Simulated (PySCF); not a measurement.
Ligand exchange on a metal centre used in film growth or etching (Zr OH-H). All species are isolated molecules in the gas phase. One relaxed conformer stands for each flexible species; it need not be the lowest.

Quantity: redistribution energy (mixed species minus the weighted end members), in kcal/mol.

A: 3 of 4 OH replaced by H: [Zr(OH)(H)3]
B: 2 of 4 OH replaced by H: [Zr(OH)2(H)2]
C: 1 of 4 OH replaced by H: [Zr(OH)3(H)]

### Question
Order them by redistribution energy (mixed species minus the weighted end members) (lowest first) at the level B3LYP-D3(BJ)/def2-TZVP // PBE-D3(BJ)/def2-SVP (PySCF).

### Answer
B (-8.83 kcal/mol), C (-7.46 kcal/mol), A (-5.69 kcal/mol)
